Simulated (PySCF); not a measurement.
Gas-phase reaction: 4 HF + 5 Si → 4 SiH + SiF4

Method: PySCF energies plus ideal-gas RRHO corrections (1 bar). 'Table' is the NASA 1993 thermochemical table (part measured, part estimated). † marks an energy on the PBE0/def2-TZVP geometry and frequencies; other levels use their own. CCSD(T) freezes the core. 6-31G* has spherical d functions here. Open shells (unrestricted): Si (multiplicity 3, electronic degeneracy 9), SiH (multiplicity 2, electronic degeneracy 4); the rest are closed-shell singlets. Spin-orbit splitting is ignored; it lowers the true energy and changes the entropy of Si, SiH. B3LYP is the form with VWN-RPA correlation. CCSD(T) isn't extrapolated to the basis-set limit; its ΔH°(298 K) is -1159.1 kJ in def2-SVP and -1254.1 kJ in def2-TZVPP. The harmonic model lacks anharmonicity and excited electronic states, which grow with temperature; levels with a mode under 35 cm⁻¹ are left out. The table's entry may be an old estimate for SiH (not checked at source).

log10 K (1 bar standard state):

| T (K) | table | B3LYP/def2-TZVP† | CCSD(T)/def2-SVP† | HF/6-31G* |
|---|---|---|---|---|
| 600 | 86.1 | 90.4 | 76.6 | 74.1 |
| 800 | 58.4 | 61.6 | 51.3 | 49.4 |
| 1000 | 41.8 | 44.4 | 36.1 | 34.5 |
| 1600 | 17.0 | 18.6 | 13.4 | 12.3 |
| 2500 | 2.2 | 3.3 | 0.0 | -0.9 |
Ten kJ in ΔG° is worth 0.87 decades in K at 600 K and 0.21 at 2500 K.
